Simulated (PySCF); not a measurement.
C₂H₄ClFSi₂, SMILES F[Si@@H](Cl)C#C[SiH3].

Geometry: PBE-D3(BJ)/def2-SVP. The structure was generated by enumeration; whether it is a known compound was not checked.

Two levels are set side by side: PBE/def2-TZVP (PySCF) and CAM-B3LYP/def2-TZVP (PySCF). Same geometry, gas phase. Differences are taken from unrounded values.

```csv
quantity,CAM-B3LYP,PBE,PBE minus CAM-B3LYP
orbital gap (eV),9.58,5.06,-4.52
highest occupied level (eV),-9.94,-7.43,2.51
lowest empty level (eV),-0.36,-2.37,-2.01
dipole moment (D),2.16,2.04,-0.12
mean polarisability (bohr³),84.8,90.4,5.6
```

Without exact exchange PBE keeps part of each electron's self-repulsion, which lifts occupied levels and narrows the gap. PBE's more diffuse valence density responds more strongly to a field. Differences between two approximate levels are no errors against the true value.

Rough cost on one machine, each run with all the roots and properties that it gave: CAM-B3LYP against PBE within a factor of 2.
